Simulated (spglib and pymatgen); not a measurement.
Space group P321 (No. 150); a = b = 5.094 Å, c = 8.914 Å, α = β = 90.00°, γ = 120.00°

```csv
atom,site,symmetry,x,y,z
Rb,1b,32.,0.0000,0.0000,0.5000
Al,1a,32.,0.0000,0.0000,0.0000
Se,2d,3..,0.3333,0.6667,0.1979
O,6g,1,0.0749,0.3195,0.1392
O,2d,3..,0.3333,0.6667,0.3825
```

Generate every atomic position in the conventional cell.

12 atoms, in fractional coordinates:

| atom | x | y | z |
|---|---|---|---|
| Rb | 0.0000 | 0.0000 | 0.5000 |
| Al | 0.0000 | 0.0000 | 0.0000 |
| Se | 0.3333 | 0.6667 | 0.1979 |
| Se | 0.6667 | 0.3333 | 0.8021 |
| O | 0.0749 | 0.3195 | 0.1392 |
| O | 0.2446 | 0.9251 | 0.1392 |
| O | 0.3195 | 0.0749 | 0.8608 |
| O | 0.6805 | 0.7554 | 0.1392 |
| O | 0.7554 | 0.6805 | 0.8608 |
| O | 0.9251 | 0.2446 | 0.8608 |
| O | 0.3333 | 0.6667 | 0.3825 |
| O | 0.6667 | 0.3333 | 0.6175 |

Coordinates from mp-1209251 of the Materials Project (computed, not measured). By spglib and pymatgen, symprec 0.01 Å.
